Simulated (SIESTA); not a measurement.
A self-consistent single point of a (001) slab of Ag (cut from a parent of space group no. 225; 4 atoms in the cell) with SIESTA.

Method: GGA PBE, numerical atomic orbitals TZP, PseudoDojo PBE standard norm-conserving potentials (rewritten from UPF to PSML) run with SIESTA.

The change in words: vacuum of 4 angstrom (first run: 14 Å). Reference geometry:
```yaml
crystal:
  lattice:
    - [2.90653, 0.00000, 0.00000]
    - [-2.90653, 2.90653, 0.00000]
    - [0.00000, 0.00000, 20.16570]
  atoms:
    - { symbol: Ag, position: [0.00000, 0.00000, 0.44904] }
    - { symbol: Ag, position: [0.00000, 0.50000, 0.34712] }
    - { symbol: Ag, position: [0.00000, 0.00000, 0.65288] }
    - { symbol: Ag, position: [0.00000, 0.50000, 0.55096] }
```

Reference input (self-consistent single point, DFT, GGA PBE, numerical atomic orbitals TZP, PseudoDojo PBE standard norm-conserving potentials (rewritten from UPF to PSML)): XC.functional = GGA; XC.authors = PBE; potentials = PseudoDojo PBE standard; PAO.BasisSize = TZP; PAO.EnergyShift = 0.01 Ry; MeshCutoff = 350 Ry; kgrid.MonkhorstPack = 7 7 1; OccupationFunction = FD; ElectronicTemperature = 0.1 eV; MaxSCFIterations = 150; SCF.Mixer.Method = Pulay; SCF.Mixer.Weight = 0.1. This run's input differs from it in these lines:

```diff
@@ -13,3 +13,3 @@
     -2.906527000    2.906527000    0.000000000
-     0.000000000    0.000000000   20.165700000
+     0.000000000    0.000000000   10.165703000
 %endblock LatticeVectors
@@ -17,6 +17,6 @@
 %block AtomicCoordinatesAndAtomicSpecies
-     0.000000000    0.000000000    9.055205928  1
-    -1.453263500    1.453263500    6.999998447  1
-     0.000000000    0.000000000   13.165701553  1
-    -1.453263500    1.453263500   11.110494072  1
+     0.000000000    0.000000000    4.055210749  1
+    -1.453263500    1.453263500    2.000000408  1
+     0.000000000    0.000000000    8.165702592  1
+    -1.453263500    1.453263500    6.110492251  1
 %endblock AtomicCoordinatesAndAtomicSpecies
```

Output (repeated stretches shortened):

```
        iscf     Eharris(eV)        E_KS(eV)     FreeEng(eV)     dDmax    Ef(eV) dHmax(eV)
   scf:    1   -16800.370094   -16846.166233   -16846.241077  2.743566 -0.876067 19.847078
   scf:    2   -16868.249936   -16859.122431   -16859.183971  0.433047 -1.524166 10.769028
   scf:    3   -16870.022473   -16865.125075   -16865.171340  0.466982 -1.989392  5.900718
   scf:    4   -16869.300155   -16867.863160   -16867.901926  0.490053 -2.501846  0.968976
   scf:    5   -16867.912435   -16867.916424   -16867.954170  0.097665 -2.605806  0.489949
   [... 9 lines left out ...]
   scf:   15   -16867.934750   -16867.934750   -16867.971708  0.000012 -2.646819  0.000191
   scf:   16   -16867.934751   -16867.934750   -16867.971708  0.000014 -2.646756  0.000125
   scf:   17   -16867.934753   -16867.934752   -16867.971708  0.000031 -2.646653  0.000034
   scf:   18   -16867.934752   -16867.934752   -16867.971708  0.000005 -2.646667  0.000003
SCF Convergence by DM+H criterion
max |DM_out - DM_in|         :     0.0000051718
max |H_out - H_in|      (eV) :     0.0000032198
SCF cycle converged after 18 iterations

Using DM_out to compute the final energy and forces

siesta: E_KS(eV) =           -16867.9348

siesta: E_KS - E_eggbox =    -16867.9348

siesta: Atomic forces (eV/Ang):
     1    0.000000   -0.000000   -0.170510
     2    0.000000   -0.000000   -0.126080
     3   -0.000000    0.000000    0.126080
     4    0.000000    0.000000    0.170510
   Tot    0.000000    0.000000    0.000000
   Max    0.170510
   Res    0.086574    sqrt( Sum f_i^2 / 3N )
   Max    0.170510    constrained

Stress tensor Voigt[x,y,z,yz,xz,xy] (kbar):       24.20       24.75       36.41       -0.00        0.00        0.23
(Free)E + p*V (eV/cell)   -16869.4969
   [... lines left out ...]
siesta: FreeEng =    -16867.971708
siesta: Cell volume =         85.878834 Ang**3
siesta:         -28.45438075        -35.46800074  kBar
   [... lines left out ...]
              0.272   0.251   1.692   1.644   1.706   1.644   1.634   0.044

              0.027   0.046   0.027   0.025   0.178   0.219   0.160   0.219

              0.226

mulliken: Qtot =       76.000

Mulliken Atomic Populations:
Atom #   charge [q] valence [e]  Species
     1    -0.106805   19.106805  Ag
     2     0.106805   18.893195  Ag
     3     0.106805   18.893195  Ag
     4    -0.106805   19.106805  Ag
 Total     0.000000
```

The run converged in 18 iterations. Against the reference run the free energy goes down by 90.4 meV/atom and the largest force goes from 0.209 to 0.171 eV/Å.

The starting cell has typed, rounded lattice constants, without a prior relaxation at this level. The slab is cut from that crystal, and its faces are unrelaxed. Its lattice was rescaled by up to half a per cent. Values carry the incompleteness of an atom-centred basis.

Cost on one core of a shared machine: roughly 40 s.
